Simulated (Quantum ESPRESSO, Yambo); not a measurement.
An input for Yambo 5.3.0 (SnTe (Fm-3m)):

```
HF_and_locXC
gw0
dyson
ppa
em1d
rim_cut
RandQpts= 1000000
RandGvec= 1 RL
EXXRLvcs= 88 Ry
VXCRLvcs= 352 Ry
Chimod= "HARTREE"
% BndsRnXp
 1 | 175 |
%
NGsBlkXp= 13 Ry
% LongDrXp
 1 | 1 | 1 |
%
% GbndRnge
 1 | 175 |
%
DysSolver= "n"
ExtendOut
PPAPntXp= 27.21138 eV
% QPkrange
 3 | 3 | 22 | 25 |
 1 | 1 | 22 | 25 |
%
```

The database entry behind the starting cell differs from later determinations by our own check (about 0.3 % short), so it need not match the best structure at ambient conditions.

```sh
OMP_NUM_THREADS=1 mpirun -n 4 yambo -F gw1.in -J gw1 -C gw1 > gw1.log
```

The stored states that it reads are on a 4×4×4 mesh. The structure is cubic, space group Fm-3m (No. 225). Conventional cell: a = 6.302 Å, b = 6.302 Å, c = 6.302 Å, α = 90.00°, β = 90.00°, γ = 90.00°. Nearest to Sn lie 6 Te at 3.15 Å. Te has 6 Sn at 3.15 Å nearest. Farther neighbours and most contacts between anions are not listed.

How long will it take on 4 MPI ranks of Arm Neoverse V1, shared host, and how much memory?

It took 6.1 min; on shared hardware allow 3 min to 12 min. Peak host memory was 2.2 GiB.

The screening grows as filled bands × empty bands × pairs of k points, times the square of the screening basis for the matrix.

[Paths, hosts, dates, memory and timing lines, banners, echoed tables and standing remarks are left out of the program output.]

[Logs are printed without paths, hosts, clocks, repeated set-up lines and the standing remarks that a program may print on its own settings, such as how far it seeks lower states.]

[Runs of the session that timed out or met a known fault of the program may be left out.]

[Hosts, paths, dates, database ids (printed as entryN), source tags and the programs' standing remarks are cut or masked in the printed files.]

[This study's Quantum ESPRESSO runs used version 7.5.]
